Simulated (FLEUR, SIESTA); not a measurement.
A FLEUR input for a self-consistent single point of Be₃N₂ (P1, 5 atoms in the cell) (DFT, PBEsol, all-electron FLAPW (FLEUR), scalar-relativistic valence):

Input of the input generator:

```
scf Be3N2
&input film=f /
1.0000000000 0.0000000030 0.0000000000
-0.5000000026 0.8660254023 0.0000000000
0.0000000000 0.0000000000 1.6562755288
5.3248324115
1.0 1.0 1.0

5
4 -0.0017230000 -0.0120520000 0.0034780000
4 0.6706500000 0.3337580000 0.6507510000
4 0.3371750000 0.6710140000 0.3516000000
7 0.3238900000 0.6685910000 0.7446760000
7 0.6700080000 0.3386890000 0.2494960000

&comp jspins=1 /
&exco xctyp='PBEs' /
&kpt div1=11 div2=11 div3=6 gamma=t /
&end /
```

```xml
<?xml version="1.0" encoding="UTF-8" standalone="no"?>
<fleurInput fleurInputVersion="0.39">
   <comment>
      scf Be3N2                                                                                           
   </comment>
   <calculationSetup>
      <cutoffs Kmax="4.1" Gmax="12.3" GmaxXC="12.3" numbands="0"/>
      <scfLoop itmax="60" minDistance="0.00001" maxIterBroyd="99" imix="Anderson" alpha="0.05" precondParam="0.0" spinf="2.0"/>
      <coreElectrons ctail="T" frcor="F" kcrel="0" coretail_lmax="0"/>
      <xcFunctional name="PBEs" relativisticCorrections="F"/>
      <magnetism jspins="1"/>
      <soc l_soc="F" theta="0.0" phi="0.0" spav="F"/>
      <expertModes spex="0" secvar="F"/>
      <geometryOptimization l_f="T" forcealpha="1.0" forcemix="BFGS" epsdisp="0.00001" epsforce="0.00001"/>
      <ldaU l_linMix="F" mixParam="0.05" spinf="1.0"/>
   </calculationSetup>
   <cell>
      <bzIntegration valenceElectrons="16.0" mode="hist" fermiSmearingEnergy="0.0001">
         <kPointListSelection listName="default-1"/>
         <!-- k-points included here -->
         <xi:include xmlns:xi="http://www.w3.org/2001/XInclude" href="kpts.xml"> </xi:include>
      </bzIntegration>
      <!-- symmetry operations included here -->
      <xi:include xmlns:xi="http://www.w3.org/2001/XInclude" href="sym.xml"> </xi:include>
      <bulkLattice scale="1.0">
         <bravaisMatrix>
            <row-1>    5.3248324115000001     0.0000000159744972     0.0000000000000000</row-1>
            <row-2>   -2.6624162195945642     4.6114401313493669     0.0000000000000000</row-2>
            <row-3>    0.0000000000000000     0.0000000000000000     8.8193896181285414</row-3>
         </bravaisMatrix>
      </bulkLattice>
   </cell>
   <atomSpecies>
      <species name="Beryllium (Be)" element="Be" atomicNumber="4">
         <mtSphere radius="1.45" gridPoints="503" logIncrement="0.02"/>
         <atomicCutoffs lmax="6" lnonsphr="4"/>
         <electronConfig flipSpins="F">
            <coreConfig>(1s1/2)</coreConfig>
            <valenceConfig>(2s1/2)</valenceConfig>
         </electronConfig>
         <energyParameters s="2" p="2" d="3" f="4"/>
      </species>
      <species name="Nitrogen (N)" element="N" atomicNumber="7">
         <mtSphere radius="1.45" gridPoints="503" logIncrement="0.021"/>
         <atomicCutoffs lmax="6" lnonsphr="4"/>
         <electronConfig flipSpins="F">
            <coreConfig>(1s1/2)</coreConfig>
            <valenceConfig>(2s1/2) (2p1/2) (2p3/2)</valenceConfig>
            <stateOccupation state="(2p1/2)" spinUp="0.5" spinDown="0.5"/>
            <stateOccupation state="(2p3/2)" spinUp="1.0" spinDown="1.0"/>
         </electronConfig>
         <energyParameters s="2" p="2" d="3" f="4"/>
      </species>
   </atomSpecies>
   <atomGroups>
      <atomGroup species="Beryllium (Be)">
         <relPos label="                   1">-.0017230000 -.0120520000 .0034780000</relPos>
         <force calculate="T" relaxXYZ="TTT"/>
      </atomGroup>
      <atomGroup species="Beryllium (Be)">
         <relPos label="                   2">-.3293500000 .3337580000 -.3492490000</relPos>
         <force calculate="T" relaxXYZ="TTT"/>
      </atomGroup>
      <atomGroup species="Beryllium (Be)">
         <relPos label="                   3">.3371750000 -.3289860000 .3516000000</relPos>
         <force calculate="T" relaxXYZ="TTT"/>
      </atomGroup>
      <atomGroup species="Nitrogen (N)">
         <relPos label="                   4">.3238900000 -.3314090000 -.2553240000</relPos>
         <force calculate="T" relaxXYZ="TTT"/>
      </atomGroup>
      <atomGroup species="Nitrogen (N)">
         <relPos label="                   5">-.3299920000 .3386890000 .2494960000</relPos>
         <force calculate="T" relaxXYZ="TTT"/>
      </atomGroup>
   </atomGroups>
   <output dos="F" band="F" slice="F">
      <checks vchk="F" cdinf="F"/>
      <bandDOS minEnergy="-.5*Htr" maxEnergy="0.5*Htr" sigma="0.015" storeEVData="T"/>
      <vacuumDOS vacdos="F" integ="F" star="F" nstars="0" locx1="0.0" locy1="0.0" locx2="0.0" locy2="0.0" nstm="0" tworkf="0.0"/>
      <unfoldingBand unfoldBand="F" supercellX="1" supercellY="1" supercellZ="1"/>
      <plotting iplot="0" polar="F">
         <plot TwoD="T" vec1="  1.0  0.0  0.0" vec2="  0.0  1.0  0.0" vec3="  0.0  0.0  1.0" zero="  0.0  0.0  0.0" file="plot"/>
      </plotting>
      <chargeDensitySlicing numkpt="0" minEigenval="0.0" maxEigenval="0.0" nnne="0" pallst="F"/>
      <specialOutput eonly="F"/>
      <magneticCircularDichroism mcd="F" energyLo="-10.0" energyUp="0.0"/>
   </output>
  <!-- We include the file relax.xml here to enable relaxations (see documentation) -->
  <xi:include xmlns:xi="http://www.w3.org/2001/XInclude" href="relax.xml"> <xi:fallback/> </xi:include>
</fleurInput>
```

Problem. Give the SIESTA input for the same structure, mesh, smearing and functional.

Solution. This is the input that was run; spellings and numerical settings could be chosen otherwise.

```
# files in the folder: Be.psml N.psml (PseudoDojo PBEsol standard)
SystemName  Be3N2
SystemLabel be3n2

NumberOfAtoms                5
NumberOfSpecies              2
%block ChemicalSpeciesLabel
  1 4 Be
  2 7 N
%endblock ChemicalSpeciesLabel
LatticeConstant              1.0 Ang
%block LatticeVectors
     2.817780000    0.000000000    0.000000000
    -1.408890000    2.440269000    0.000000000
     0.000000000    0.000000000    4.667020000
%endblock LatticeVectors
AtomicCoordinatesFormat      Bohr
%block AtomicCoordinatesAndAtomicSpecies
     0.022912754   -0.055577076    0.030673837  1
     2.682496183    1.539105018    5.739226613  1
     0.008881821    3.094340854    3.100897390  1
    -0.055407544    3.083167335    6.567587783  2
     2.665949266    1.561844029    2.200402432  2
%endblock AtomicCoordinatesAndAtomicSpecies

XC.functional                GGA
XC.authors                   PBEsol
PAO.BasisSize                TZP
PAO.EnergyShift              0.01 Ry
PAO.Polarization.NonPerturbative true
MeshCutoff                   400 Ry
%block kgrid.MonkhorstPack
   11   0   0  0.0
    0  11   0  0.0
    0   0   6  0.0
%endblock kgrid.MonkhorstPack
OccupationFunction           FD
ElectronicTemperature        10 K

MaxSCFIterations             150
SCF.Mixer.Method             Pulay
SCF.Mixer.Weight             0.25
SCF.Mixer.History            6
SCF.DM.Tolerance             1.0E-04
Diag.ParallelOverK           true
WriteForces                  true
Charge.Mulliken              end
```

Basis settings and potentials, where a program has them, do not carry over. This input uses DFT, GGA PBEsol, numerical atomic orbitals TZP, PseudoDojo PBEsol standard norm-conserving potentials (rewritten from UPF to PSML).

The starting cell comes from a database of computed structures (which also holds hypothetical and non-ambient phases and stackings), without a prior relaxation at this level. Its atoms were displaced at random from the sites of space group no. 164.
